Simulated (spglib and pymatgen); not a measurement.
## Zr₅CuSn₃ in P6₃/mcm

```cif
data_Cu2Sn6Zr10
_chemical_formula_sum 'Zr10 Cu2 Sn6'
_space_group_name_H-M_alt 'P63/mcm'
_space_group_IT_number 193
_space_group_name_Hall '-P 6c 2'
_cell_length_a 8.64634
_cell_length_b 8.64634
_cell_length_c 5.87873
_cell_angle_alpha 90.000
_cell_angle_beta 90.000
_cell_angle_gamma 120.000
loop_
_atom_site_label
_atom_site_type_symbol
_atom_site_symmetry_multiplicity
_atom_site_Wyckoff_symbol
_atom_site_fract_x
_atom_site_fract_y
_atom_site_fract_z
_atom_site_occupancy
Zr1 Zr 4 d 0.33333 0.66667 0.00000 1
Zr2 Zr 6 g 0.26169 0.26169 0.75000 1
Cu1 Cu 2 b 0.00000 0.00000 0.00000 1
Sn1 Sn 6 g 0.38644 0.38644 0.25000 1
```

Problem. How many optical modes are there at Γ, of which symmetry, and which show in IR and Raman spectra?

Solution. Point group 6/mmm, 18 atoms in the primitive cell, 54 modes. Γ = 2A1g + 3A2g + B1g + 2B2g + 3E1g + 5E2g + 4A2u + 4B1u + 2B2u + 6E1u + 4E2u. Acoustic: A2u + E1u. IR active: 3A2u + 5E1u. Raman active: 2A1g + 3E1g + 5E2g. Silent: 3A2g + B1g + 2B2g + 4B1u + 2B2u + 4E2u. (Labels as in phonopy's character tables, standard setting.)

Coordinates from mp-1106301 of the Materials Project (computed, not measured). (spglib and pymatgen; tolerance 0.01 Å.)
